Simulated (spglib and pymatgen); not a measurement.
Space group C2/m (No. 12); a = 6.5632 Å, b = 6.2410 Å, c = 3.1188 Å, α = 90.00°, β = 93.26°, γ = 90.00°

| atom | site | symmetry | x | y | z |
|---|---|---|---|---|---|
| Li | 2b | 2/m | 0.0000 | 0.5000 | 0.0000 |
| Mn | 2c | 2/m | 0.5000 | 0.5000 | 0.5000 |
| F | 4h | 2 | 0.5000 | 0.2069 | 0.5000 |
| F | 4i | m | 0.3045 | 0.5000 | 0.0334 |

Q: Expand the sites to the full conventional cell.

A: 12 atoms, in fractional coordinates:

```json
[
 {"atom": "Li", "x": "0.0000", "y": "0.5000", "z": "0.0000"},
 {"atom": "Li", "x": "0.5000", "y": "0.0000", "z": "0.0000"},
 {"atom": "Mn", "x": "0.0000", "y": "0.0000", "z": "0.5000"},
 {"atom": "Mn", "x": "0.5000", "y": "0.5000", "z": "0.5000"},
 {"atom": "F", "x": "0.0000", "y": "0.2931", "z": "0.5000"},
 {"atom": "F", "x": "0.0000", "y": "0.7069", "z": "0.5000"},
 {"atom": "F", "x": "0.5000", "y": "0.2069", "z": "0.5000"},
 {"atom": "F", "x": "0.5000", "y": "0.7931", "z": "0.5000"},
 {"atom": "F", "x": "0.1955", "y": "0.0000", "z": "0.9666"},
 {"atom": "F", "x": "0.3045", "y": "0.5000", "z": "0.0334"},
 {"atom": "F", "x": "0.6955", "y": "0.5000", "z": "0.9666"},
 {"atom": "F", "x": "0.8045", "y": "0.0000", "z": "0.0334"}
]
```

The structure is the DFT-relaxed one (GGA, GGA+U or r2SCAN) of Materials Project entry mp-776117. Analysis: spglib and pymatgen, 0.01 Å.
